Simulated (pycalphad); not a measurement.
Computed with pycalphad from the COST 507 light-alloy database (1999), at 1 atm. These are 1990s assessments: newer ones move some temperatures and phases. Not assessed as a whole: an extrapolation from subsystems, which can miss ternary compounds.

Molar enthalpy of Al-6.23Fe-1.06Cu (at.%) in equilibrium (SER reference):

| T (°C) | H (kJ/mol) | phases |
|---|---|---|
| 1577 | 52.97 | LIQUID |
| 1497 | 50.36 | LIQUID |
| 1417 | 47.77 | LIQUID |
| 1337 | 45.19 | LIQUID |
| 1257 | 42.61 | LIQUID |
| 1177 | 40.04 | LIQUID |
| 1097 | 37.48 | LIQUID |
| 1017 | 34.92 | LIQUID |
| 977 | 33.65 | LIQUID |
| 937 | 32.36 | LIQUID + AL13FE4 |
| 857 | 27.37 | LIQUID + AL13FE4 |
| 777 | 23.45 | LIQUID + AL13FE4 |
| 697 | 20.09 | LIQUID + AL13FE4 |
| 617 | 9.88 | FCC_A1 + AL13FE4 + LIQUID |
| 577 | 7.70 | FCC_A1 + AL13FE4 |
| 537 | 6.44 | FCC_A1 + AL13FE4 |
| 457 | 3.93 | FCC_A1 + AL13FE4 + ALCU_THETA |
| 377 | 1.44 | FCC_A1 + AL13FE4 + ALCU_THETA |
| 297 | -0.90 | FCC_A1 + AL13FE4 + ALCU_THETA |

Cooling from 977 °C to 577 °C, across the freezing range, releases 25.9 kJ/mol, or 890 J/g. The slope is 32 J/(mol K) in the liquid and 32 J/(mol K) just below the solidus, where it includes any heat of precipitation. Liquidus 937 °C, solidus 583 °C. Changes were sought between steps of 40 K, so a narrower field can be missed.

Database names, with the compositions (at.%) that they take in these runs: AL13FE4: Al 76 Fe 24; ALCU_THETA: Al 67 Cu 32. FCC_A1 is fcc.
